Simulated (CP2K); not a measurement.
A self-consistent single point of CdTe (R3m, 2 atoms in the cell) with CP2K.

Computed with PBE, GPW, TZVP-MOLOPT-PBE-GTH basis, GTH-PBE potentials (POTENTIAL_UZH) in CP2K.

The change in words: lattice scaled by 0.98; Cd/BASIS_SET: DZVP-MOLOPT-SR-GTH → TZVP-MOLOPT-PBE-GTH-q12; Te/BASIS_SET: DZVP-MOLOPT-SR-GTH → TZVP-MOLOPT-PBE-GTH-q6. Reference geometry:
```
CELL_PARAMETERS angstrom
      4.59580     0.00000     0.00000
      2.29790     3.98008     0.00000
      2.29790     1.32669     3.75245
ATOMIC_POSITIONS crystal
  Cd 0.00444 0.00444 0.00444
  Te 0.25000 0.25000 0.25000
```

Reference input (self-consistent single point, DFT PBE, GPW, DZVP-MOLOPT-SR-GTH basis, GTH-PBE potentials (GTH_POTENTIALS)): CUTOFF = 500 Ry; REL_CUTOFF = 50 Ry; SMEAR/METHOD = FERMI_DIRAC; ELECTRONIC_TEMPERATURE = 580.23 K; KPOINTS/SCHEME = MONKHORST-PACK 3 3 3; XC_FUNCTIONAL = PBE; Cd/BASIS_SET = DZVP-MOLOPT-SR-GTH; Cd/POTENTIAL = GTH-PBE-q12; Te/BASIS_SET = DZVP-MOLOPT-SR-GTH; Te/POTENTIAL = GTH-PBE-q6; METHOD = GPW; EPS_DEFAULT = 1e-11. This run's input differs from it in these lines:

```diff
@@ -9,4 +9,4 @@
   &DFT
-    BASIS_SET_FILE_NAME BASIS_MOLOPT
-    POTENTIAL_FILE_NAME GTH_POTENTIALS
+    BASIS_SET_FILE_NAME BASIS_MOLOPT_UZH
+    POTENTIAL_FILE_NAME POTENTIAL_UZH
     &QS
@@ -63,5 +63,5 @@
     &CELL
-      A 4.59579800 0.00000000 0.00000000
-      B 2.29789900 3.98007800 0.00000000
-      C 2.29789900 1.32669300 3.75245300
+      A 4.50388300 0.00000000 0.00000000
+      B 2.25194100 3.90047700 0.00000000
+      C 2.25194100 1.30015900 3.67740500
       PERIODIC XYZ
@@ -74,3 +74,3 @@
     &KIND Cd
-      BASIS_SET DZVP-MOLOPT-SR-GTH
+      BASIS_SET TZVP-MOLOPT-PBE-GTH-q12
       POTENTIAL GTH-PBE-q12
@@ -78,3 +78,3 @@
     &KIND Te
-      BASIS_SET DZVP-MOLOPT-SR-GTH
+      BASIS_SET TZVP-MOLOPT-PBE-GTH-q6
       POTENTIAL GTH-PBE-q6
```

Log, with long lists cut:

```
 SCF WAVEFUNCTION OPTIMIZATION

  Step     Update method      Time    Convergence         Total energy    Change
     1 NoMix/Diag. 0.20E+00      -     1.96659950       -54.3513222428 -5.44E+01
     2 Broy./Diag. 0.20E+00      -     0.02628122       -54.3761762424 -2.49E-02
     3 Broy./Diag. 0.20E+00      -     0.10263485       -54.2687081311  1.07E-01
     4 Broy./Diag. 0.20E+00      -     0.00587149       -54.1833602907  8.53E-02
     5 Broy./Diag. 0.20E+00      -     0.00349129       -54.2473562338 -6.40E-02
     6 Broy./Diag. 0.20E+00      -     0.00245217       -54.2600561256 -1.27E-02
   [... 7 lines left out ...]
    14 Broy./Diag. 0.20E+00      -     0.00000275       -54.2512887004  3.78E-06
    15 Broy./Diag. 0.20E+00      -     0.00000039       -54.2512868896  1.81E-06
    16 Broy./Diag. 0.20E+00      -     0.00000029       -54.2512864106  4.79E-07
    17 Broy./Diag. 0.20E+00      -     0.00000007       -54.2512861429  2.68E-07
  *** SCF run converged in    17 steps ***

  Overlap energy of the core charge distribution:               0.00000000356221
  Self energy of the core charge distribution:                -91.51912444774888
  Core Hamiltonian energy:                                     27.76617053642421
  Hartree energy:                                              17.98682460508511
  Exchange-correlation energy:                                 -8.48515622205772
  Electronic entropic energy:                                  -0.00000061813785
  Fermi energy:                                                 0.15465995370264

  Total energy:                                               -54.25128614287218
  Total energy (extrapolated to T->0):                        -54.25128583380325

                     Mulliken Population Analysis

   [... lines left out ...]

 STRESS| Analytical stress tensor [bar]
 STRESS|                        x                   y                   z
 STRESS|      x        7.72278510396E+04   7.84730726717E+03   5.54888452113E+03
 STRESS|      y        7.84730726717E+03   6.81667004010E+04   3.20361703415E+03
 STRESS|      z        5.54888452113E+03   3.20361703415E+03   6.59014006990E+04
 STRESS| 1/3 Trace                                             7.04319840465E+04
```

The run converged in 17 iterations. Against the reference run the pressure goes from 3.75 to 7.04 GPa, the largest force goes from 0.276 to 0.326 eV/Å and the gap on the mesh goes from 0.762 to 0.877 eV.

The starting cell has typed, rounded lattice constants, without a prior relaxation at this level. Its lattice was rescaled by up to half a per cent. One atom was moved a little off its site on purpose. For this run, on top of that: lattice scaled by 0.98. Spin-orbit coupling is off. Values carry the incompleteness of an atom-centred basis.

Cost on one core of a shared machine: roughly 30 s.
